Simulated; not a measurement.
# Rb3N (built on the sites of a database entry of Na3N): following an unstable mode, part 2 of 3

Aim: this structure of Rb3N (built on the sites of a database entry of Na3N) is to be tested for unstable modes, and one is followed downhill.

DFT r2SCAN, scalar-relativistic, plane waves, PAW.

So far, highest frequency on the path or at a solved wavevector (cm⁻¹): step 2 (response at finite wavevector) 190. Also lowest frequency on the path (cm⁻¹): step 2 -77.7.

The structure was built from a prototype and need not be the compound's stable phase.

## Step 6: Relaxation from the frozen mode

Starting from the lowest point found, all atoms and the cell are let go, so that strain and other modes of the same symmetry can join in.

File input.yaml:

```yaml
crystal:
  lattice:
    - [0.0, -3.806788661, -3.806788661]
    - [0.0, 3.806788661, -3.806788661]
    - [7.6135773221, 0.0, 0.0]
  atoms:
    - { symbol: Rb, position: [0.4883487773, 0.5, 0.0] }
    - { symbol: Rb, position: [0.0116512227, 0.0, 0.5] }
    - { symbol: Rb, position: [0.002685593, 0.5, 0.25] }
    - { symbol: Rb, position: [0.497314407, 0.0, 0.75] }
    - { symbol: Rb, position: [0.002685593, 0.5, 0.75] }
    - { symbol: Rb, position: [0.497314407, 0.0, 0.25] }
    - { symbol: "N", position: [0.416412998, 0.5, 0.5] }
    - { symbol: "N", position: [0.083587002, 1.0, 0.0] }
kpoints:
  mp_grid: { grid: [6, 6, 4] }
hamiltonian:
  xc: r2scan
scf:
  occupations: { method: fixed }
output:
  forces: true
  stress: true
  eigenvalues: true
relax:
  adjacent_minimum: "off"
  f_tol: 0.002
  max_steps: 120
  cell: { stress_tol: 0.03 }
```

On the command line:

```sh
$ dft run input.yaml --threads 8 --pin off --max-ram 14336MiB --backend cpu --events-out ev --progress --plain --runs-dir out
```

Numbers of over 12 decimals in the logs are rounded to 6 here.

Log:

```text
[...]
Crystal: 8 atoms, lattice volume = 220.666 Å³
Basis set: ecut = 500 eV, 5519 PW (Γ), exchange–correlation on 160×160×240 points (64 copies of the dense FFT grid, shifted against one another)
Bands: 40, of which v1, the nominal top of the filled ones, is band 32 counted from 1 (31 counted from 0)
Symmetry: 8 space group operations
[...]
k-points: 48 of 144
[...]
SCF iter   1: F=—  HF=-20431.309821 eV  |F-HF|=—  |Δ(HF+E_count)|=         —  Δρ=6.38e-3  dr2=1.28e-1  dr2_τ=4.24e-2  ethr=1.77e-3  ⟨swp⟩=6.4  Hψ=8299  notcnv=0  defer=244
[...]
SCF iter   8: F=-20431.405406 eV  HF=-20431.405406 eV  |F-HF|=5.31e-10  |Δ(HF+E_count)|=   1.19e-7  Δρ=1.80e-6  dr2=8.32e-9  dr2_τ=1.17e-9  ethr=1.56e-10  ⟨swp⟩=15.6  Hψ=14084  notcnv=0
SCF 1 converged in 8 iterations: F = -20431.405406 eV  dr2 = 8.32e-9
[...]
relax step   1: F+E_penalty+E_count = -20431.40540623 eV  Δ(F+E_penalty+E_count) = +0.000e0 eV  max|allowed force component| = 6.383e-2 eV/Å  Δτ_max = 0.0000 Å  P = +0.501 GPa  Ω = 220.666 Å³  (8 SCF iters, dr2 threshold 1.00e-7 eV, accepted)
Crystal: 8 atoms, lattice volume = 225.376 Å³
Basis set: ecut = 500 eV, 5689 PW (Γ), exchange–correlation on 160×160×240 points (64 copies of the dense FFT grid, shifted against one another)
[...]
iter 1 solved again at ethr=1.56e-4 eV; its pass at ethr=3.10e-3 eV (dr2=1.00e-1 eV) is discarded
[...]
SCF iter   7: F=-20431.467985 eV  HF=-20431.467985 eV  |F-HF|=5.48e-8  |Δ(HF+E_count)|=   2.44e-6  Δρ=6.88e-6  dr2=1.35e-7  dr2_τ=8.89e-9  ethr=1.25e-9  ⟨swp⟩=15.4  Hψ=12407  notcnv=0
SCF 2 converged in 7 iterations: F = -20431.467985 eV  dr2 = 1.35e-7
relax step   2: F+E_penalty+E_count = -20431.46798474 eV  Δ(F+E_penalty+E_count) = -6.258e-2 eV  max|allowed force component| = 1.401e-1 eV/Å  Δτ_max = 0.0943 Å  P = +0.137 GPa  Ω = 225.376 Å³  energy of the carried Pulay correction = -8.899e-4 eV  (7 SCF iters, dr2 threshold 8.00e-7 eV, accepted)
Crystal: 8 atoms, lattice volume = 228.363 Å³
Basis set: ecut = 500 eV, 5771 PW (Γ), exchange–correlation on 160×160×240 points (64 copies of the dense FFT grid, shifted against one another)
[...]
SCF iter   7: F=-20431.577996 eV  HF=-20431.577996 eV  |F-HF|=3.05e-8  |Δ(HF+E_count)|=   5.26e-6  Δρ=8.66e-6  dr2=2.01e-7  dr2_τ=2.73e-8  ethr=1.25e-9  ⟨swp⟩=15.4  Hψ=12868  notcnv=0
SCF 3 converged in 7 iterations: F = -20431.577996 eV  dr2 = 2.01e-7
[...]
relax step   3: F+E_penalty+E_count = -20431.57799626 eV  Δ(F+E_penalty+E_count) = -1.100e-1 eV  max|allowed force component| = 1.050e-1 eV/Å  Δτ_max = 0.1219 Å  P = +0.211 GPa  Ω = 228.363 Å³  energy of the carried Pulay correction = -1.445e-3 eV  (7 SCF iters, dr2 threshold 8.00e-7 eV, accepted)
[... from here on, the SCF cycles and remarks between the steps are left out ...]
relax step   4: F+E_penalty+E_count = -20431.83093501 eV  Δ(F+E_penalty+E_count) = -2.529e-1 eV  max|allowed force component| = 9.892e-2 eV/Å  Δτ_max = 0.1971 Å  P = +0.770 GPa  Ω = 233.758 Å³  energy of the carried Pulay correction = -2.428e-3 eV  (8 SCF iters, dr2 threshold 8.00e-7 eV, accepted)
relax step   5: F+E_penalty+E_count = -20432.07095460 eV  Δ(F+E_penalty+E_count) = -2.400e-1 eV  max|allowed force component| = 1.388e-1 eV/Å  Δτ_max = 0.0918 Å  P = +0.401 GPa  Ω = 241.154 Å³  energy of the carried Pulay correction = -3.739e-3 eV  (8 SCF iters, dr2 threshold 8.00e-7 eV, accepted)
relax step   6: F+E_penalty+E_count = -20432.38176593 eV  Δ(F+E_penalty+E_count) = -3.108e-1 eV  max|allowed force component| = 1.709e-1 eV/Å  Δτ_max = 0.1581 Å  P = +1.038 GPa  Ω = 247.495 Å³  energy of the carried Pulay correction = -4.831e-3 eV  (8 SCF iters, dr2 threshold 8.00e-7 eV, accepted)
relax step   7: F+E_penalty+E_count = -20432.67529719 eV  Δ(F+E_penalty+E_count) = -2.935e-1 eV  max|allowed force component| = 6.212e-2 eV/Å  Δτ_max = 0.1017 Å  P = +0.836 GPa  Ω = 256.288 Å³  energy of the carried Pulay correction = -6.296e-3 eV  (7 SCF iters, dr2 threshold 8.00e-7 eV, accepted)
relax step   8: F+E_penalty+E_count = -20432.90104259 eV  Δ(F+E_penalty+E_count) = -2.257e-1 eV  max|allowed force component| = 8.410e-2 eV/Å  Δτ_max = 0.1090 Å  P = +0.645 GPa  Ω = 268.572 Å³  energy of the carried Pulay correction = -8.256e-3 eV  (8 SCF iters, dr2 threshold 8.00e-7 eV, accepted)
relax step   9: F+E_penalty+E_count = -20433.04647946 eV  Δ(F+E_penalty+E_count) = -1.454e-1 eV  max|allowed force component| = 1.073e-1 eV/Å  Δτ_max = 0.1315 Å  P = +0.214 GPa  Ω = 279.050 Å³  energy of the carried Pulay correction = -9.853e-3 eV  (10 SCF iters, dr2 threshold 8.00e-7 eV, accepted)
relax step  10: F+E_penalty+E_count = -20433.09106824 eV  Δ(F+E_penalty+E_count) = -4.459e-2 eV  max|allowed force component| = 3.589e-2 eV/Å  Δτ_max = 0.1083 Å  P = -0.215 GPa  Ω = 294.571 Å³  energy of the carried Pulay correction = -1.210e-2 eV  (10 SCF iters, dr2 threshold 8.00e-7 eV, accepted)
relax step  11: F+E_penalty+E_count = -20433.08934370 eV  Δ(F+E_penalty+E_count) = +1.725e-3 eV  max|allowed force component| = 6.155e-2 eV/Å  Δτ_max = 0.0254 Å  P = +0.326 GPa  Ω = 283.067 Å³  energy of the carried Pulay correction = -1.045e-2 eV  (8 SCF iters, dr2 threshold 1.74e-7 eV, rejected (line search))
relax step  12: F+E_penalty+E_count = -20433.09723481 eV  Δ(F+E_penalty+E_count) = -6.167e-3 eV  max|allowed force component| = 1.595e-2 eV/Å  Δτ_max = 0.0212 Å  P = -0.081 GPa  Ω = 290.086 Å³  energy of the carried Pulay correction = -1.147e-2 eV  (11 SCF iters, accepted)
relax step  13: F+E_penalty+E_count = -20433.09829556 eV  Δ(F+E_penalty+E_count) = -1.061e-3 eV  max|allowed force component| = 3.758e-3 eV/Å  Δτ_max = 0.0094 Å  P = +0.012 GPa  Ω = 287.803 Å³  energy of the carried Pulay correction = -1.114e-2 eV  (9 SCF iters, dr2 threshold 5.05e-8 eV, accepted)
relax step  14: F+E_penalty+E_count = -20433.09833769 eV  Δ(F+E_penalty+E_count) = -4.213e-5 eV  max|allowed force component| = 3.579e-4 eV/Å  Δτ_max = 0.0039 Å  P = +0.001 GPa  Ω = 288.130 Å³  energy of the carried Pulay correction = -1.119e-2 eV  (8 SCF iters, dr2 threshold 3.56e-9 eV, accepted)
relax step  15: F+E_penalty+E_count = -20433.30806532 eV  Δ(F+E_penalty+E_count) = -2.097e-1 eV  max|allowed force component| = 2.574e-3 eV/Å  Δτ_max = 0.0000 Å  P = +0.612 GPa  Ω = 288.130 Å³  stress off target by 1.03e0 GPa  SCF on the basis re-selected at this cell (its energy is not comparable with the rows above)  (10 SCF iters)
[...]
relax step  19: F+E_penalty+E_count = -20433.44453634 eV  Δ(F+E_penalty+E_count) = -2.602e-3 eV  max|allowed force component| = 9.229e-3 eV/Å  Δτ_max = 0.0297 Å  P = +0.038 GPa  Ω = 335.957 Å³  energy of the carried Pulay correction = -6.128e-3 eV  (10 SCF iters, dr2 threshold 4.76e-8 eV, accepted)
relax step  20: F+E_penalty+E_count = -20433.44138126 eV  Δ(F+E_penalty+E_count) = +3.155e-3 eV  max|allowed force component| = 2.854e-2 eV/Å  Δτ_max = 0.0455 Å  P = -0.062 GPa  Ω = 343.784 Å³  energy of the carried Pulay correction = -7.063e-3 eV  (9 SCF iters, dr2 threshold 4.81e-8 eV, rejected (line search))
relax step  21: F+E_penalty+E_count = -20433.44593651 eV  Δ(F+E_penalty+E_count) = -1.400e-3 eV  max|allowed force component| = 4.594e-3 eV/Å  Δτ_max = 0.0068 Å  P = +0.011 GPa  Ω = 338.686 Å³  energy of the carried Pulay correction = -6.460e-3 eV  (11 SCF iters, accepted)
relax step  22: F+E_penalty+E_count = -20433.44836805 eV  Δ(F+E_penalty+E_count) = -2.432e-3 eV  max|allowed force component| = 7.209e-3 eV/Å  Δτ_max = 0.0231 Å  P = -0.011 GPa  Ω = 339.348 Å³  energy of the carried Pulay correction = -6.552e-3 eV  (9 SCF iters, dr2 threshold 9.04e-9 eV, accepted)
relax step  23: F+E_penalty+E_count = -20433.44875267 eV  Δ(F+E_penalty+E_count) = -3.846e-4 eV  max|allowed force component| = 1.862e-2 eV/Å  Δτ_max = 0.0243 Å  P = +0.067 GPa  Ω = 340.479 Å³  energy of the carried Pulay correction = -6.710e-3 eV  (11 SCF iters, dr2 threshold 6.83e-9 eV, accepted)
relax step  24: F+E_penalty+E_count = -20433.44914084 eV  Δ(F+E_penalty+E_count) = -3.882e-4 eV  max|allowed force component| = 1.159e-2 eV/Å  Δτ_max = 0.0137 Å  P = -0.006 GPa  Ω = 342.305 Å³  energy of the carried Pulay correction = -6.916e-3 eV  (11 SCF iters, dr2 threshold 2.27e-8 eV, accepted)
relax step  25: F+E_penalty+E_count = -20433.44925905 eV  Δ(F+E_penalty+E_count) = -1.182e-4 eV  max|allowed force component| = 3.674e-4 eV/Å  Δτ_max = 0.0036 Å  P = +0.000 GPa  Ω = 342.165 Å³  energy of the carried Pulay correction = -6.899e-3 eV  (7 SCF iters, dr2 threshold 8.39e-9 eV, accepted)
relax step  26: F+E_penalty+E_count = -20433.46396761 eV  Δ(F+E_penalty+E_count) = -1.471e-2 eV  max|allowed force component| = 4.629e-4 eV/Å  Δτ_max = 0.0000 Å  P = +0.041 GPa  Ω = 342.165 Å³  stress off target by 5.84e-2 GPa  SCF on the basis re-selected at this cell (its energy is not comparable with the rows above)  (9 SCF iters)
relax step  27: F+E_penalty+E_count = -20433.46376866 eV  Δ(F+E_penalty+E_count) = +1.990e-4 eV  max|allowed force component| = 8.662e-3 eV/Å  Δτ_max = 0.0187 Å  P = -0.005 GPa  Ω = 350.635 Å³  energy of the carried Pulay correction = -1.055e-3 eV  (9 SCF iters, dr2 threshold 8.53e-9 eV, accepted)
relax step  28: F+E_penalty+E_count = -20433.46446107 eV  Δ(F+E_penalty+E_count) = -6.924e-4 eV  max|allowed force component| = 1.283e-2 eV/Å  Δτ_max = 0.0298 Å  P = +0.023 GPa  Ω = 350.956 Å³  energy of the carried Pulay correction = -1.091e-3 eV  (10 SCF iters, dr2 threshold 4.69e-9 eV, accepted)
relax step  29: F+E_penalty+E_count = -20433.46470659 eV  Δ(F+E_penalty+E_count) = -2.455e-4 eV  max|allowed force component| = 3.742e-3 eV/Å  Δτ_max = 0.0048 Å  P = +0.016 GPa  Ω = 350.554 Å³  energy of the carried Pulay correction = -1.034e-3 eV  (8 SCF iters, dr2 threshold 1.03e-8 eV, accepted)
relax step  30: F+E_penalty+E_count = -20433.46471599 eV  Δ(F+E_penalty+E_count) = -9.406e-6 eV  max|allowed force component| = 1.641e-3 eV/Å  Δτ_max = 0.0023 Å  P = +0.005 GPa  Ω = 351.125 Å³  energy of the carried Pulay correction = -1.105e-3 eV  (8 SCF iters, dr2 threshold 8.75e-10 eV, accepted)
relax step  31: F+E_penalty+E_count = -20433.46465347 eV  Δ(F+E_penalty+E_count) = +6.253e-5 eV  max|allowed force component| = 7.194e-4 eV/Å  Δτ_max = 0.0041 Å  P = +0.001 GPa  Ω = 351.867 Å³  energy of the carried Pulay correction = -1.199e-3 eV  (10 SCF iters, accepted)
relax step  32: F+E_penalty+E_count = -20433.46459759 eV  Δ(F+E_penalty+E_count) = +5.588e-5 eV  max|allowed force component| = 5.978e-4 eV/Å  Δτ_max = 0.0022 Å  P = -0.002 GPa  Ω = 352.322 Å³  energy of the carried Pulay correction = -1.259e-3 eV  (10 SCF iters, accepted)
Basis set: ecut = 500 eV, 8959 PW (Γ), exchange–correlation on 240×120×324 points (64 copies of the dense FFT grid, shifted against one another)
[...]
SCF iter   1: F=—  HF=-20433.465785 eV  |F-HF|=—  |Δ(HF+E_count)|=         —  Δρ=4.77e-5  dr2=7.97e-7  dr2_τ=5.27e-6  ethr=6.98e-7  ⟨swp⟩=3.0  Hψ=12134  notcnv=0  defer=288
eigensolver tolerance schedule: the retry pair's looser diagonalisation over-reported the residual by 559.33 of it (diagonalisation noise at 0.14 of the residual, at the tolerance the schedule requests for it); recorded, not acted on — ethr = c·dr2/N_el stays at c = 1.0e-1
[...]
SCF iter   2: F=—  HF=-20433.465867 eV  |F-HF|=—  |Δ(HF+E_count)|=   8.24e-5  Δρ=2.60e-5  dr2=4.53e-7  dr2_τ=4.68e-7  ethr=1.25e-9  ⟨swp⟩=3.4  Hψ=4383  notcnv=0  defer=281
[...]
SCF iter   7: F=-20433.465869 eV  HF=-20433.465869 eV  |F-HF|=1.82e-11  |Δ(HF+E_count)|=  7.28e-11  Δρ=4.22e-8  dr2=1.74e-11  dr2_τ=7.25e-13  ethr=1.00e-12  ⟨swp⟩=17.9  Hψ=14496  notcnv=0
SCF 33 converged in 7 iterations: F = -20433.465869 eV  dr2 = 1.74e-11
relax step  33: F+E_penalty+E_count = -20433.46586928 eV  Δ(F+E_penalty+E_count) = -1.272e-3 eV  max|allowed force component| = 6.241e-4 eV/Å  Δτ_max = 0.0000 Å  P = -0.003 GPa  Ω = 352.322 Å³  stress off target by 4.18e-3 GPa  SCF on the basis re-selected at this cell (its energy is not comparable with the rows above)  (7 SCF iters)
[...]
SCF converged after 7 iterations
Free energy (F): -20433.465869 eV
[...]
Internal energy: -20433.465869 eV  (E = F + TS)
E sigma→0 (E₀):  -20433.465869 eV
Fermi energy:    3.821087 eV
[...]
--- Forces (eV/Å), atoms counted from 1 ---
  atom   1  Rb    -0.00000000     0.00029123     0.00029123
  atom   2  Rb     0.00000000    -0.00029123    -0.00029123
  atom   3  Rb    -0.00062410    -0.00025331    -0.00025331
  atom   4  Rb    -0.00062410     0.00025331     0.00025331
  atom   5  Rb     0.00062410    -0.00025331    -0.00025331
  atom   6  Rb     0.00062410     0.00025331     0.00025331
  atom   7  N     -0.00000000    -0.00016493    -0.00016493
  atom   8  N      0.00000000     0.00016493     0.00016493
  max |Σ_I F_I| component: 3.47e-18 eV/Å
--- Stress (GPa, compression-positive) ---
       -0.001242       0.000000      -0.000000
        0.000000      -0.003913       0.000271
       -0.000000       0.000271      -0.003913
  P = ⅓ Tr σ = -0.0030 GPa (-0.030 kbar)
--- Band table (eV; the first three rows and the last of 48) ---
  k-point 0: bands = [... 28 lower, 3.0895, 3.3987, 3.4110, 3.7944, 3.8194, 4.3759, 4.4597, 5.9709, ... 4 higher]
  k-point 1: bands = [... 28 lower, 3.1385, 3.3610, 3.4686, 3.7979, 3.8156, 3.9695, 4.9923, 6.0949, ... 4 higher]
  k-point 2: bands = [... 28 lower, 3.2521, 3.2521, 3.6562, 3.6562, 3.8066, 3.8066, 5.6601, 5.6601, ... 4 higher]
  k-point 47: bands = [... 28 lower, 3.5182, 3.5182, 3.5892, 3.5892, 5.3591, 5.3591, 5.7273, 5.7273, ... 4 higher]
--- Relaxed structure (30 steps of the walk, 28 accepted, 3 SCFs on fresh bases) ---
  F+E_penalty+E_count = -20433.46586928 eV   max|allowed force component| = 6.241e-4 eV/Å   (the final SCF, on the basis selected at the relaxed cell)
  cell:  # Å, volume = 352.3216 Å³
    - [0, -5.645987, -5.645987]
    - [0, 2.809637, -2.809637]
    - [11.105016, 0, 0]
  atoms:
    - { symbol: Rb, position: [0.476698, 0.500000, 2.438664693129178e-19] }
    - { symbol: Rb, position: [0.023302, 0.0, 0.5] }
    - { symbol: Rb, position: [0.074285, 0.5, 0.154472] }
    - { symbol: Rb, position: [0.425715, 0.0, 0.654472] }
    - { symbol: Rb, position: [0.074285, 0.5, 0.845528] }
    - { symbol: Rb, position: [0.425715, 0.0, 0.345528] }
    - { symbol: N, position: [0.277329, 0.500000, 0.5] }
    - { symbol: N, position: [0.222671, 1.000000, 2.438664693129178e-19] }
```

Wall time 4.5 min (8 threads of Arm Neoverse V2, shared host); peak memory 2.1 GiB.

(Continued in part 3 of 3.)

[Logs are printed without paths, hosts, clocks, repeated set-up lines and the standing remarks that a program may print on its own settings, such as how far it seeks lower states.]

[Hosts, paths, dates, database ids (printed as entryN), source tags and the programs' standing remarks are cut or masked in the printed files.]
